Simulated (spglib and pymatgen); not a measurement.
This cell was written in a non-standard basis with a shifted origin.

```cif
data_Ho2Ir4Si4
_chemical_formula_sum 'Ho2 Ir4 Si4'
_space_group_name_H-M_alt 'P 1'
_space_group_IT_number 1
_cell_length_a 4.05812
_cell_length_b 4.05812
_cell_length_c 11.31957
_cell_angle_alpha 111.008
_cell_angle_beta 111.008
_cell_angle_gamma 90.000
loop_
_space_group_symop_operation_xyz
  'x, y, z'
loop_
_atom_site_label
_atom_site_type_symbol
_atom_site_fract_x
_atom_site_fract_y
_atom_site_fract_z
_atom_site_occupancy
Ho1 Ho 0.69569 0.85655 0.37165 1
Ho2 Ho 0.70045 0.86131 0.87641 1
Ir1 Ir 0.44807 0.10893 0.62403 1
Ir2 Ir 0.94807 0.60893 0.62403 1
Ir3 Ir 0.31828 0.47914 0.99424 1
Ir4 Ir 0.07786 0.23872 0.25382 1
Si1 Si 0.31755 0.47841 0.49351 1
Si2 Si 0.94807 0.60893 0.12403 1
Si3 Si 0.07859 0.23945 0.75455 1
Si4 Si 0.44807 0.10893 0.12403 1
```

Problem. Reduce this cell to its standard setting and name the space group.

Solution. Tetragonal, point group 4/mmm, Pearson symbol tP10; the primitive cell holds 10 atoms. Sites, in one of the equivalent choices of origin:

Space group P4/nmm, origin choice 1 (No. 129); a = b = 4.058 Å, c = 9.757 Å, α = β = γ = 90.00°

```tsv
atom	site	symmetry	x	y	z
Ho	2c	4mm	0.0000	0.5000	0.2524
Si	2b	-4m2	0.5000	0.5000	0.5000
Si	2c	4mm	0.5000	0.0000	0.1305
Ir	2a	-4m2	0.0000	0.0000	0.0000
Ir	2c	4mm	0.5000	0.0000	0.3702
```

Structure: Materials Project mp-1079197, relaxed with DFT. Worked out with spglib and pymatgen to 0.01 Å.
